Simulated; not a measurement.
# TlBiO3 (model cell, started as cubic perovskite with Bi in the octahedra): a soft mode frozen in

Aim: this structure of TlBiO3 (model cell, started as cubic perovskite with Bi in the octahedra) is to be tested for unstable modes, and one is followed downhill.

Main program and level: unnamed code; DFT PBEsol, scalar-relativistic, plane waves, PAW; PAW set soft_1.

The structure was built from a prototype and need not be the compound's stable phase.

### Step 1. Starting point

The structure is cubic, space group Pm-3m (No. 221). Conventional cell: a = 4.242 Å, b = 4.242 Å, c = 4.242 Å, α = 90.00°, β = 90.00°, γ = 90.00°. Nearest to Tl lie 12 O at 3.00 Å. Bi has 6 O at 2.12 Å nearest. Nearest to O lie 2 Bi at 2.12 Å. Farther neighbours and most contacts between anions are not listed.

### Step 2. Phonons on a q mesh

The cell comes from relaxations at this level that are not shown. Stability and thermal properties need the whole zone. Linear response on a 4×4×4 q mesh gives force constants as far as a supercell of that size would.

The input, input.yaml:

```yaml
crystal:
  lattice:
    - [4.2417336508, 0.0, 0.0]
    - [0.0, 4.2417336508, 0.0]
    - [0.0, 0.0, 4.2417336508]
  atoms:
    - { symbol: Tl, position: [0.0, 0.0, 0.0] }
    - { symbol: Bi, position: [0.5, 0.5, 0.5] }
    - { symbol: O, position: [0.5, 0.5, 0.0] }
    - { symbol: O, position: [0.5, 0.0, 0.5] }
    - { symbol: O, position: [0.0, 0.5, 0.5] }
kpoints:
  mp_grid: { grid: [8, 8, 8] }
hamiltonian:
  xc: pbesol
  pseudopotentials: { kind: paw, paw: { folder: soft_1 }, xc_functional: pbe }
scf:
  occupations: { method: methfessel_paxton, width: 0.2 }
output:
  eigenvalues: true
phonons:
  method: dfpt
  qmesh: [4, 4, 4]
  temperatures: { t_max: 1000, t_step: 50 }
  qpath:
    path:
      - [[0.0, 0.0, 0.0], [0.0, 0.5, 0.0], [0.5, 0.5, 0.0], [0.0, 0.0, 0.0], [0.5, 0.5, 0.5], [0.0, 0.5, 0.0]]
      - [[0.5, 0.5, 0.5], [0.5, 0.5, 0.0]]
    npoints: 10
```

On the command line:

```sh
> dft run input.yaml --threads 4 --pin off --max-ram 16384MiB --backend cpu --events-out ev --progress --plain --runs-dir out
```

Numbers of over 12 decimals in the logs are rounded to 6 here.

The program printed:

```text
Engine: dft, aarch64-unknown-linux-gnu
Pseudopotentials: kind: paw
Pseudopotential: Tl, paw, valence charge 13, recommended cutoff 420 eV (normal), soft_1/Tl.paw
Pseudopotential: Bi, paw, valence charge 15, recommended cutoff 420 eV (normal), soft_1/Bi.paw
Pseudopotential: O, paw, valence charge 6, recommended cutoff 420 eV (normal), soft_1/O.paw
Functional definition: PBEsol
  exchange = pbesol_x
  correlation = pbesol_c
Crystal: 5 atoms, lattice volume = 76.319 Å³
Basis set: ecut = 420 eV, 1503 PW (Γ), exchange–correlation on 60×60×60 points (8 copies of the dense FFT grid, shifted against one another)
Bands: 28, of which v1, the nominal top of the filled ones, is band 23 counted from 1 (22 counted from 0)
Symmetry: 48 space group operations
k-points: 35 of 512
Non-local potential: Tl, projectors of the file, l = 0: 2, l = 1: 2, l = 2: 2, l = 3: 1
Non-local potential: Bi, projectors of the file, l = 0: 2, l = 1: 2, l = 2: 2, l = 3: 1
Non-local potential: O, projectors of the file, l = 0: 2, l = 1: 2, l = 2: 1
PAW form: soft (Blöchl's): semilocal exchange-correlation on the pseudo side does not see the compensation charge
PAW frozen core: Tl, regenerated for the run's functional, and the local potential with it (the file was generated under x = pbe(κ = 0.804, μ = 0.219515), c = pbe(β = 0.066725))
PAW frozen core: Bi, regenerated for the run's functional, and the local potential with it (the file was generated under x = pbe(κ = 0.804, μ = 0.219515), c = pbe(β = 0.066725))
PAW frozen core: O, regenerated for the run's functional, and the local potential with it (the file was generated under x = pbe(κ = 0.804, μ = 0.219515), c = pbe(β = 0.066725))
PAW one-centre angular grid: Tl, 590 points (default); XC on 64 Gauss nodes
PAW one-centre angular grid: Bi, 590 points (default); XC on 64 Gauss nodes
PAW one-centre angular grid: O, 110 points (default); XC on 64 Gauss nodes
Initial density: superposition of atomic densities (chi_scale 0.1, normalization cell, long waves kept (reshape's long-wave potential 0.04 eV rms))
Initial wavefunctions: pseudopotential atomic-orbital guess
Functional: x = pbesol(κ = 0.804, μ = 0.123457), c = pbesol(β = 0.046)
SCF iter   1: F=—  HF=-25221.870294 eV  |F-HF|=—  |Δ(HF+E_count)|=         —  Δρ=6.17e-2  dr2=3.42e0  ethr=3.10e-3  ⟨swp⟩=5.6  Hψ=4224  notcnv=0
preconditioner: auto → Kerker (q_TF=auto, 2.508 Å⁻¹)  [metal: Δε(μ)=0.008 eV  Ē_g=15.964 eV  σ=0.200 eV  W_gap=0.03  n_scr=18 (ndim 8)  ℏωp=28.8 eV  f_vac=0.000  D(μ)=2.07/eV (n_scr^D=18)]
SCF iter   2: F=—  HF=-25221.174797 eV  |F-HF|=—  |Δ(HF+E_count)|=   6.95e-1  S|Δr|=    0.00e0  Δρ=3.34e-2  dr2=1.39e0  ethr=3.10e-3  ⟨swp⟩=2.1  Hψ=1915  notcnv=0  defer=28
SCF iter   3: F=—  HF=-25220.726932 eV  |F-HF|=—  |Δ(HF+E_count)|=   4.48e-1  S|Δr|=    0.00e0  Δρ=8.34e-3  dr2=1.50e-1  ethr=3.03e-3  ⟨swp⟩=2.3  Hψ=1657  notcnv=0  defer=28
SCF iter   4: F=—  HF=-25220.670294 eV  |F-HF|=—  |Δ(HF+E_count)|=   5.66e-2  S|Δr|=    0.00e0  Δρ=2.47e-3  dr2=1.15e-2  ethr=3.27e-4  ⟨swp⟩=1.4  Hψ=1268  notcnv=0  defer=23
SCF iter   5: F=—  HF=-25220.667383 eV  |F-HF|=—  |Δ(HF+E_count)|=   2.91e-3  S|Δr|=    0.00e0  Δρ=8.15e-4  dr2=6.34e-4  ethr=2.50e-5  ⟨swp⟩=2.2  Hψ=1406  notcnv=0  defer=23
SCF iter   6: F=—  HF=-25220.667471 eV  |F-HF|=—  |Δ(HF+E_count)|=   8.79e-5  S|Δr|=    0.00e0  Δρ=2.07e-4  dr2=3.28e-5  ethr=1.38e-6  ⟨swp⟩=2.3  Hψ=1441  notcnv=0  defer=23
SCF iter   7: F=—  HF=-25220.667495 eV  |F-HF|=—  |Δ(HF+E_count)|=   2.43e-5  S|Δr|=    0.00e0  Δρ=5.15e-5  dr2=2.26e-6  ethr=7.14e-8  ⟨swp⟩=2.4  Hψ=1563  notcnv=0  defer=23
SCF iter   8: F=—  HF=-25220.667499 eV  |F-HF|=—  |Δ(HF+E_count)|=   3.25e-6  S|Δr|=    0.00e0  Δρ=1.48e-5  dr2=1.97e-7  ethr=4.91e-9  ⟨swp⟩=2.0  Hψ=1449  notcnv=0  defer=24
SCF iter   9: F=—  HF=-25220.667499 eV  |F-HF|=—  |Δ(HF+E_count)|=   1.34e-7  S|Δr|=    0.00e0  Δρ=2.84e-6  dr2=4.30e-9  ethr=4.28e-10  ⟨swp⟩=2.5  Hψ=1670  notcnv=0  defer=24
SCF iter  10: F=—  HF=-25220.667499 eV  |F-HF|=—  |Δ(HF+E_count)|=  4.18e-10  S|Δr|=    0.00e0  Δρ=6.29e-7  dr2=3.01e-10  ethr=9.35e-12  ⟨swp⟩=2.0  Hψ=1722  notcnv=0  defer=24
SCF iter  11: F=-25220.667499 eV  HF=-25220.667499 eV  |F-HF|=7.28e-12  |Δ(HF+E_count)|=  9.46e-11  S|Δr|=    0.00e0  Δρ=1.44e-7  dr2=8.43e-12  ethr=1.00e-12  ⟨swp⟩=9.1  Hψ=5712  notcnv=0
SCF 1 converged in 11 iterations: F = -25220.667499 eV  dr2 = 8.43e-12
  greatest PAW one-centre occupation: 0.993 electrons in one spin orbital (limit 2), on the Bi atom at site 1 (counted from 0), in its partial waves of l = 2
Initial density: read from a saved state, or passed on in memory by an earlier SCF of this step, an earlier step, the calling program or the single point that the run made first
iter 1 solved again at ethr=1.03e-7 eV; its pass at ethr=3.10e-3 eV (dr2=4.76e-5 eV) is discarded
SCF iter   1: F=—  HF=-25220.667504 eV  |F-HF|=—  |Δ(HF+E_count)|=         —  Δρ=6.29e-7  dr2=2.50e-10  ethr=1.03e-7  ⟨swp⟩=3.5  Hψ=7012  notcnv=0
eigensolver tolerance schedule: the retry pair's looser diagonalisation over-reported the residual by 190386.26 of it (diagonalisation noise at an unbounded share of the residual, at the tolerance the schedule requests for it); recorded, not acted on — ethr = c·dr2/N_el stays at c = 1.0e-1
preconditioner: auto → Kerker (q_TF=auto, 2.508 Å⁻¹)  [metal: Δε(μ)=0.078 eV  Ē_g=15.867 eV  σ=0.200 eV  W_gap=0.32  n_scr=18 (ndim 8)  ℏωp=28.8 eV  f_vac=0.001  D(μ)=2.26/eV (n_scr^D=18)]
SCF iter   2: F=—  HF=-25220.667499 eV  |F-HF|=—  |Δ(HF+E_count)|=   5.79e-6  S|Δr|=    0.00e0  Δρ=3.84e-7  dr2=6.43e-11  ethr=1.00e-12  ⟨swp⟩=4.0  Hψ=2760  notcnv=0
SCF iter   3: F=—  HF=-25220.667499 eV  |F-HF|=—  |Δ(HF+E_count)|=  1.82e-11  S|Δr|=    0.00e0  Δρ=2.46e-7  dr2=2.66e-11  ethr=1.00e-12  ⟨swp⟩=1.0  Hψ=980  notcnv=0
SCF iter   4: F=-25220.667499 eV  HF=-25220.667499 eV  |F-HF|=1.09e-11  |Δ(HF+E_count)|=  3.64e-12  S|Δr|=    0.00e0  Δρ=3.33e-8  dr2=6.89e-13  ethr=1.00e-12  ⟨swp⟩=2.7  Hψ=3127  notcnv=0
SCF 2 converged in 4 iterations: F = -25220.667499 eV  dr2 = 6.89e-13
phonons: the bands overlap, so this run is a metal and interpolates without the dipole-dipole term. If the crystal is really an insulator or semiconductor, its LO-TO splitting is missing
NSCF: frozen V_eff on 35 k-points
WARN: eigensolver did not converge in 3 slots of this pass, the one above among them; of largest residual over every band (k=1): 1 band(s) unlocked (lowest unlocked band 27, counted from 0; max residual 8.22e-5 eV among the unlocked bands, 8.22e-5 eV over every band); of lowest unlocked band (k=1): band 27
NSCF: frozen V_eff on 125 k-points
DFPT response loops at q = (0, 0, 0) (fractional): preconditioner auto → Kerker (q_TF=auto, 2.508 Å⁻¹) (partly filled bands, converged f_vac=0.001); β = 1.00, the filter's whole step (`scf.mixing.beta` (0.50) is not read by the response loops under this deck's `scf.mixing.preconditioner`; to damp them name `kerker` or `kerker_dos`, under which they read `scf.mixing.beta`, and type it under 1.00, their step now; both keys bind the ground state too); Broyden in place of MSR1
NSCF: frozen V_eff on 400 k-points
DFPT response loops at q = (0, 0, 0.25) (fractional): mixed as the last ones told, above
NSCF: frozen V_eff on 250 k-points
DFPT response loops at q = (0, 0, -0.5) (fractional): mixed as the last ones told, above
NSCF: frozen V_eff on 640 k-points
DFPT response loops at q = (0, 0.25, 0.25) (fractional): mixed as the last ones told, above
NSCF: frozen V_eff on 400 k-points
DFPT response loops at q = (0, 0.25, -0.5) (fractional): mixed as the last ones told, above
NSCF: frozen V_eff on 250 k-points
DFPT response loops at q = (0, -0.5, -0.5) (fractional): mixed as the last ones told, above
NSCF: frozen V_eff on 1024 k-points
DFPT response loops at q = (0.25, 0.25, 0.25) (fractional): mixed as the last ones told, above
NSCF: frozen V_eff on 640 k-points
DFPT response loops at q = (0.25, 0.25, -0.5) (fractional): mixed as the last ones told, above
NSCF: frozen V_eff on 400 k-points
DFPT response loops at q = (0.25, -0.5, -0.5) (fractional): mixed as the last ones told, above
NSCF: frozen V_eff on 250 k-points
DFPT response loops at q = (-0.5, -0.5, -0.5) (fractional): mixed as the last ones told, above
SCF converged after 11 iterations
Stability not checked: this state was not tested for a lower state beside it, because cold or Methfessel-Paxton smearing, or corrected tetrahedra, fill the levels in a way that the test cannot read (fill_not_monotonic; see scf.lower_state_search)
Free energy (F): -25220.667499 eV
Harris-Foulkes:  -25220.667499 eV  (|F-HF|=7.28e-12)
Internal energy: -25220.665262 eV  (E = F + TS)
E sigma→0 (E₀):  -25220.666939 eV
Entropy (-TS):   -0.002237 eV (-0.447 meV/atom)
Fermi energy:    8.908278 eV
--- Per-component energies (eV) ---
  E_band       = -64.580899
  E_kinetic    = 1020.264359
  E_local      = -2925.656047  (includes V_loc(G=0)·N_el)
  E_nonlocal   = 891.088571
  E_hartree    = 1069.806802
  E_xc         = -543.535742
  E_vxc        = -522.337633  (∫ρ·V_xc dr)
  E_paw        = -21020.151118  (= ΣΔE_a)
  E_vpaw       = -667.556266  (= ΣTr[D̂ρ^β])
  E_aug_tail   = 0.002501  (compensation charges beyond the density's cutoff)
  E_ewald      = -3712.718578
  E_core_change = 0.233991  (= ΣΔE_core)
  E_smearing   = -0.002237  (= −TS)
  E_closure    = 0.000000  (closes the sum)
  Σ components = -25220.667499   (vs F -25220.667499, Δ=0.00e0)
--- Band table (eV; the first three rows and the last of 35) ---
  k-point 0: bands = [... 19 lower, 7.2419, 7.2419, 7.5593, 7.5593, 7.5593, 16.7510, 16.7510, 16.7510, ... 1 higher]
  k-point 1: bands = [... 19 lower, 7.2432, 7.5463, 7.5573, 7.5573, 7.6536, 15.9492, 16.6313, 16.6313, ... 1 higher]
  k-point 2: bands = [... 19 lower, 7.2251, 7.5140, 7.5687, 7.5687, 8.5527, 14.5991, 16.3423, 16.3423, ... 1 higher]
  k-point 34: bands = [... 19 lower, 7.4850, 8.4467, 8.4467, 8.4467, 13.7794, 13.9993, 13.9993, 13.9993, ... 1 higher]
--- Phonons (Γ-DFPT): 4 representative perturbations + reference (Σ response iterations 12) ---
  ASR residual: 3.240e-5 → 0.000e0 eV/Å²; symmetrization residual: 1.128e-5 eV/Å²
  ASR residual per site (eV/Å²): 3.24e-5 2.38e-7 9.53e-6 9.53e-6 9.53e-6
  Γ frequencies (cm⁻¹): -32.76 -32.76 -32.76 0.00 0.00 0.00 116.84 116.84 116.84 156.32 156.32 156.32 534.25 534.25 534.25
--- Phonons (arbitrary-q DFPT): 10 irreducible q on the 4×4×4 mesh ---
  q = [0.0000, 0.0000, 0.0000] (star 1, of the zone-centre solve; hermiticity 1.44e-6, symmetrization 2.56e-12): -32.76 -32.76 -32.76 -0.00 0.00 0.00 116.84 116.84 116.84 156.32 156.32 156.32 534.25 534.25 534.25
  q = [0.0000, 0.0000, 0.2500] (star 6, 9 solved perturbations in 1560 linear systems a pass and spin channel, the states on 200 of 512 k-point pairs; hermiticity 1.33e-6, symmetrization 8.23e-13): -16.61 15.64 15.64 50.29 50.29 63.36 126.15 126.15 132.12 157.95 157.95 159.48 521.88 537.62 537.62
  q = [0.0000, 0.0000, -0.5000] (star 3, 9 solved perturbations in 975 linear systems a pass and spin channel, the states on 125 of 512 k-point pairs; hermiticity 1.11e-6, symmetrization 1.56e-12): 26.66 26.66 68.29 70.48 70.48 81.10 139.20 139.20 152.58 152.58 158.96 162.84 519.53 537.77 537.77
  q = [0.0000, 0.2500, 0.2500] (star 12, 9 solved perturbations in 2460 linear systems a pass and spin channel, the states on 320 of 512 k-point pairs; hermiticity 1.00e-6, symmetrization 4.12e-14): -34.39 27.42 49.35 57.92 70.63 104.57 130.25 133.24 138.76 156.52 161.11 177.59 508.46 541.04 544.04
  q = [0.0000, 0.2500, -0.5000] (star 12, 15 solved perturbations on 200 of 512 k-point pairs; hermiticity 7.85e-7, symmetrization 1.82e-14): -34.22 32.52 43.90 55.41 82.74 115.39 117.88 152.71 159.90 161.92 168.54 185.58 502.51 535.57 542.44
  q = [0.0000, -0.5000, -0.5000] (star 3, 9 solved perturbations in 975 linear systems a pass and spin channel, the states on 125 of 512 k-point pairs; hermiticity 1.02e-6, symmetrization 1.78e-13): -77.53 16.33 16.33 34.94 91.19 130.04 130.04 165.40 165.40 176.42 193.62 193.62 505.46 506.59 545.66
  q = [0.2500, 0.2500, 0.2500] (star 8, 4 solved perturbations in 1376 linear systems a pass and spin channel, the states on 512 of 512 k-point pairs; hermiticity 4.87e-7, symmetrization 1.23e-12): -7.01 -7.01 43.17 66.75 66.75 102.55 137.87 142.21 150.78 150.78 180.57 180.57 511.62 511.62 558.47
  q = [0.2500, 0.2500, -0.5000] (star 12, 9 solved perturbations in 2460 linear systems a pass and spin channel, the states on 320 of 512 k-point pairs; hermiticity 8.12e-7, symmetrization 4.77e-13): -26.43 27.40 35.41 59.21 60.38 87.20 143.24 150.56 153.83 182.20 186.99 187.02 501.89 513.88 548.96
  q = [0.2500, -0.5000, -0.5000] (star 6, 9 solved perturbations in 1560 linear systems a pass and spin channel, the states on 200 of 512 k-point pairs; hermiticity 8.34e-7, symmetrization 1.82e-13): -77.08 21.46 21.46 32.67 66.28 66.28 145.91 172.87 180.83 180.83 196.73 196.73 504.63 505.49 541.23
  q = [-0.5000, -0.5000, -0.5000] (star 1, 4 solved perturbations in 350 linear systems a pass and spin channel, the states on 125 of 512 k-point pairs; hermiticity 6.36e-7, symmetrization 1.26e-12): -78.91 -78.91 -78.91 31.07 31.07 31.07 184.93 184.93 184.93 199.08 199.08 199.08 504.08 504.08 546.19
  sum rule: each row above includes the acoustic sum rule's correction from the zone centre's row sums; it moved no ω² by more than (0.40 cm⁻¹)²
  mesh force constants: q→R imaginary residual 1.12e-18; ASR residual 3.240e-5 → 0.000e0 eV/Å²; symmetrization residual 1.599e-14 eV/Å²
  interpolated dispersion: 62 rows × 15 modes
  density of states and harmonic sums: on the 16×16×16 q-mesh, interpolated from the force constants of a 4×4×4 supercell (no non-analytic term)
  largest difference from the sums on the solved wave vectors: F 3.29e-2 eV, S 4.06e-5 and C_V 7.71e-6 eV/K
  zero-point energy: 0.174052 eV/cell   skipped modes (ω ≤ 0): 203, of them read as no rigid motion or as one in doubt: 200 (1.097e0 modes/cell left out, lowest -78.91 cm⁻¹)   left out of the sums: 7.32e-2 of the cell's modes: C_V's classical limit lies that fraction below 3 k_B per atom; for a crystal, a wire or a layer, F and S can be off by more, and a phonons.interpolated_qmesh denser along its periods is the remedy for the sampling
```

Run time: 14 min. Hardware: 4 threads of Arm Neoverse V1, shared host; peak memory 2.6 GiB; 56 min of CPU time.

Reading the cycles: dr2 is the Hartree energy of the density residual (eV), the measure of convergence; HF is the Harris–Foulkes estimate of the energy, which meets the free energy F at convergence.

This step gave:

```
volume per atom                                         : 15.26 Å³
gap on the k-mesh                                       : 0 eV
sum-rule residual before enforcement                    : 3.24e-5 eV/Å²
lowest frequency on the path                            : -78.91 cm⁻¹
point group                                             : m-3m
highest frequency on the path or at a solved wavevector : 559.1 cm⁻¹
highest optical mode at the zone centre (no LO-TO term) : 534.2 cm⁻¹
lowest optical zone-centre mode                         : -32.76 cm⁻¹
lowest mode on the q mesh (acoustic modes at Γ apart)   : -78.91 cm⁻¹
```

Frequencies (cm⁻¹) solved at each irreducible wavevector; negative means imaginary. Frequencies by wavevector, by row:

| q in reciprocal lattice units | star | mode 1 | mode 2 | mode 3 | mode 4 | mode 13 | mode 14 | mode 15 |
| --- | --- | --- | --- | --- | --- | --- | --- | --- |
| 0 0 0 | 1 | -32.8 | -32.8 | -32.8 | 0 | 534.2 | 534.2 | 534.2 |
| 0 0 0.25 | 6 | -16.6 | 15.6 | 15.6 | 50.3 | 521.9 | 537.6 | 537.6 |
| 0 0 -0.5 | 3 | 26.7 | 26.7 | 68.3 | 70.5 | 519.5 | 537.8 | 537.8 |
| 0 0.25 0.25 | 12 | -34.4 | 27.4 | 49.4 | 57.9 | 508.5 | 541 | 544 |
| 0 0.25 -0.5 | 12 | -34.2 | 32.5 | 43.9 | 55.4 | 502.5 | 535.6 | 542.4 |
| 0 -0.5 -0.5 | 3 | -77.5 | 16.3 | 16.3 | 34.9 | 505.5 | 506.6 | 545.7 |
| 0.25 0.25 0.25 | 8 | -7 | -7 | 43.2 | 66.8 | 511.6 | 511.6 | 558.5 |
| 0.25 0.25 -0.5 | 12 | -26.4 | 27.4 | 35.4 | 59.2 | 501.9 | 513.9 | 549 |
| 0.25 -0.5 -0.5 | 6 | -77.1 | 21.5 | 21.5 | 32.7 | 504.6 | 505.5 | 541.2 |
| -0.5 -0.5 -0.5 | 1 | -78.9 | -78.9 | -78.9 | 31.1 | 504.1 | 504.1 | 546.2 |

Interpolated from a 4×4×4 q mesh. The phonon branches at the labelled points (cm⁻¹):

| point | branch 1 | branch 2 | branch 3 | branch 4 | branch 12 | branch 13 | branch 14 | branch 15 |
| --- | --- | --- | --- | --- | --- | --- | --- | --- |
| Γ | -33 | -33 | -33 | 0 | 156 | 534 | 534 | 534 |
| halfway | -17 | 16 | 16 | 50 | 160 | 522 | 538 | 538 |
| X | 27 | 27 | 68 | 70 | 163 | 520 | 538 | 538 |
| halfway | -34 | 32 | 44 | 55 | 186 | 502 | 536 | 542 |
| M | -78 | 16 | 16 | 35 | 194 | 506 | 507 | 546 |
| halfway | -34 | 27 | 49 | 58 | 178 | 508 | 541 | 544 |
| Γ | -33 | -33 | -33 | 0 | 156 | 534 | 534 | 534 |
| halfway | -7 | -7 | 43 | 67 | 181 | 512 | 512 | 558 |
| R | -79 | -79 | -79 | 31 | 199 | 504 | 504 | 546 |
| halfway | -26 | 27 | 35 | 59 | 187 | 502 | 514 | 549 |
| X | 27 | 27 | 68 | 70 | 163 | 520 | 538 | 538 |
| jump to R | -79 | -79 | -79 | 31 | 199 | 504 | 504 | 546 |
| halfway | -77 | 22 | 22 | 33 | 197 | 505 | 506 | 541 |
| M | -78 | 16 | 16 | 35 | 194 | 506 | 507 | 546 |

Symmetry leaves 10 wavevectors to solve. The lowest mode among them, the acoustic zeros apart, lies at q = (-0.5, -0.5, -0.5) and is imaginary, 78.9i cm⁻¹, so the energy falls along it.

(Part 1 of 3 ends here.)

[Logs are printed without paths, hosts, clocks, repeated set-up lines and the standing remarks that a program may print on its own settings, such as how far it seeks lower states.]

[Hosts, paths, dates, database ids (printed as entryN), source tags and the programs' standing remarks are cut or masked in the printed files.]
